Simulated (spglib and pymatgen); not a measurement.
Space group Fm-3m (No. 225); a = 8.413 Å, b = 8.413 Å, c = 8.413 Å, α = 90.00°, β = 90.00°, γ = 90.00°

```
atom  site  symmetry       x       y       z
----  ----  --------  ------  ------  ------
Ba      8c      -43m  0.2500  0.2500  0.2500
Lu      4b      m-3m  0.5000  0.5000  0.5000
Mo      4a      m-3m  0.0000  0.0000  0.0000
O      24e      4m.m  0.0000  0.0000  0.2391
```

**Question.** Generate every atomic position in the conventional cell.

**Answer.** 40 atoms, in fractional coordinates:

```csv
atom,x,y,z
Ba,0.2500,0.2500,0.2500
Ba,0.2500,0.2500,0.7500
Ba,0.2500,0.7500,0.2500
Ba,0.2500,0.7500,0.7500
Ba,0.7500,0.2500,0.2500
Ba,0.7500,0.2500,0.7500
Ba,0.7500,0.7500,0.2500
Ba,0.7500,0.7500,0.7500
Lu,0.0000,0.0000,0.5000
Lu,0.0000,0.5000,0.0000
Lu,0.5000,0.0000,0.0000
Lu,0.5000,0.5000,0.5000
Mo,0.0000,0.0000,0.0000
Mo,0.0000,0.5000,0.5000
Mo,0.5000,0.0000,0.5000
Mo,0.5000,0.5000,0.0000
O,0.0000,0.0000,0.2391
O,0.0000,0.0000,0.7609
O,0.0000,0.2391,0.0000
O,0.0000,0.2609,0.5000
O,0.0000,0.5000,0.2609
O,0.0000,0.5000,0.7391
O,0.0000,0.7391,0.5000
O,0.0000,0.7609,0.0000
O,0.2391,0.0000,0.0000
O,0.2391,0.5000,0.5000
O,0.2609,0.0000,0.5000
O,0.2609,0.5000,0.0000
O,0.5000,0.0000,0.2609
O,0.5000,0.0000,0.7391
O,0.5000,0.2391,0.5000
O,0.5000,0.2609,0.0000
O,0.5000,0.5000,0.2391
O,0.5000,0.5000,0.7609
O,0.5000,0.7391,0.0000
O,0.5000,0.7609,0.5000
O,0.7391,0.0000,0.5000
O,0.7391,0.5000,0.0000
O,0.7609,0.0000,0.0000
O,0.7609,0.5000,0.5000
```

Coordinates from mp-1205836 of the Materials Project (computed, not measured). Worked out with spglib and pymatgen to 0.01 Å.
